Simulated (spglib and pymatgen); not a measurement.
Sr$_{2}$ZnCu$_{2}$(SO)$_{2}$: a form to analyse

```
Sr2ZnCu2(SO)2
1.0
   -2.01643     2.01643     8.91924
    2.01643    -2.01643     8.91924
    2.01643     2.01643    -8.91924
Sr Zn Cu S O
2 1 2 2 2
Cartesian
  0.00000   0.00000  10.56734
  0.00000   0.00000   7.27114
  0.00000   0.00000   0.00000
  2.01643   0.00000   4.45962
  0.00000   2.01644   4.45962
  0.00000   0.00000  14.73548
  0.00000   0.00000   3.10300
  2.01643   0.00000   0.00000
  0.00000   2.01643   0.00000
```

Problem. Compute the reciprocal basis b1, b2, b3 (a_i·b_j = 2π δ_ij).

Solution. rows in 1/Å:
```
0.0000  1.5580  0.3522
1.5580  0.0000  0.3522
1.5580  1.5580  0.0000
```

Zone volume 1.710 Å⁻³.

Problem. Reduce the Γ-centred 8×8×8 Monkhorst–Pack mesh by symmetry and time reversal: how many points are left?

Solution. 59 of 512.

Structure: Materials Project mp-9453, relaxed with DFT. Analysis: spglib and pymatgen, 0.01 Å.
